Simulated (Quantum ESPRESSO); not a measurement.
```xyz
10
Lattice="0.0000 6.2938 6.2938 6.2938 0.0000 6.2938 6.2938 6.2938 0.0000" Properties=species:S:1:pos:R:3 pbc="T T T"
K      6.2938     6.2938     6.2938
Cs     9.4407     9.4407     9.4407
Cs     3.1469     3.1469     3.1469
Sc     0.0000     0.0000     0.0000
I      2.8955     6.2938     6.2938
I      9.6921     6.2938     6.2938
I      6.2938     2.8955     6.2938
I      6.2938     9.6921     6.2938
I      6.2938     6.2938     2.8955
I      6.2938     6.2938     9.6921
```
The cell comes from the Materials Project (a computed structure). It is Cs2KScI6 in Fm-3m; whether this form has been observed was not checked. Stability against distortions was not tested. The run has no spin polarisation.

A lattice sum over point charges, one formal value an element (Cs +1, K +1, Sc +3, I -1), with no Sternheimer factor, costs far less than a self-consistent run. Taken along the main axis of each site's self-consistent tensor, it gives:

```json
[
 {"site": "I (atoms 5, 6, 7, 8, 9, 10)", "V along that axis, point charges (a.u.)": "0.031"}
]
```

Q: How do the values of a PBE PAW density (pw.x of a modified build of Quantum ESPRESSO, JTH datasets) with the all-electron reconstruction of Petrilli and co-workers compare?

A: 
```json
[
 {"site": "I", "Vzz, PAW (a.u.)": "2.080", "PAW over point charges": "66"}
]
```
  Cores are frozen. I had no test against all-electron runs. Spin–orbit coupling is left out, a limit on I.
